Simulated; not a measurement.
This concerns the energy of the reaction as written. Reaction: C (graphite) + 2 Sc (hcp) + O2 (gas) → cell A. The sign is products less reactants.

Cell A: a stack of composition Sc2CO2 on the in-plane vectors of Sc (hcp, P6₃/mmc) (0001), but not a cut of that crystal, 5 atoms, hexagonal cell of 3.27 Å (9.2 Å²), symmetry P-3m1, 4.7 Å thick under 15 Å of vacuum, so it may be strained; planes from bottom to top: O | Sc | C | Sc | O; foreign atoms: C bound to 6 Sc at 2.50 Å; two times O bound to 3 Sc at 2.02 Å; a model cell; partly filled levels (a metallic host or states in the gap) with PBE; spin state with PBE: run without spin, k-point mesh 16×16×1.
```yaml
crystal:
  lattice:
    - [3.26672, 0.00000, 0.00000]
    - [1.63336, 2.82907, 0.00000]
    - [0.00000, 0.00000, 19.92730]
  atoms:
    - { symbol: C, position: [0.00000, 0.00000, 0.50000] }
    - { symbol: Sc, position: [0.33333, 0.33333, 0.58241] }
    - { symbol: Sc, position: [0.66667, 0.66667, 0.41759] }
    - { symbol: O, position: [0.66667, 0.66667, 0.61906] }
    - { symbol: O, position: [0.33333, 0.33333, 0.38094] }
```

Reference: C (graphite, P6₃/mmc), 4 atoms in the cell, k-point mesh 18×18×6 on the run's own vectors. Conventional cell: a = 2.465 Å, b = 2.465 Å, c = 6.742 Å, α = 90.00°, β = 90.00°, γ = 120.00°.

Reference: Sc (hcp, P6₃/mmc), 2 atoms in the cell, a perfect crystal on lattice vectors that match the other cells', k-point mesh 16×16×9 on the run's own vectors.

Reference: an isolated O2 molecule (triplet) in a box of 11 × 11 × 13 Å.

All numbers come from an electronic-structure code, plane waves with PAW, the program's default PAW set, cutoff 420 eV, 500 eV for r2SCAN. The structures are at rest with PBE+D3(BJ), within the held lattices; other levels are single points on them. Neutral cells; Fermi-Dirac smearing of at most 0.10 eV in the solids, energies taken to zero width. The lattices are those relaxed with PBE+D3(BJ) or held as stated, so at other levels the solids can be strained, which adds to the spread. A dispersion term (D3(BJ), or D4 for r2SCAN) was computed beside these levels and is taken off wherever the name lacks it. No zero-point or thermal terms. No structure search was made; lower ones may exist. Values are for these cell sizes. Cell A has symmetry P-3m1 and got no random move, so less symmetric positions, which may lie lower, weren't tried.

Task: What is the computed value (PBE+D3(BJ))?

Result: -8.71 eV, for C (graphite) + 2 Sc (hcp) + O2 (gas) → cell A.

Task: List the value at the remaining levels and say how far they part.

Result: 
```tsv
Method	value (eV)	less PBE+D3(BJ)
PBE	-8.82	-0.11
r2SCAN	-9.70	-0.99
r2SCAN+D4	-9.75	-1.04
```

The levels span 1.04 eV, from r2SCAN+D4 (-9.75) to PBE+D3(BJ) (-8.71).
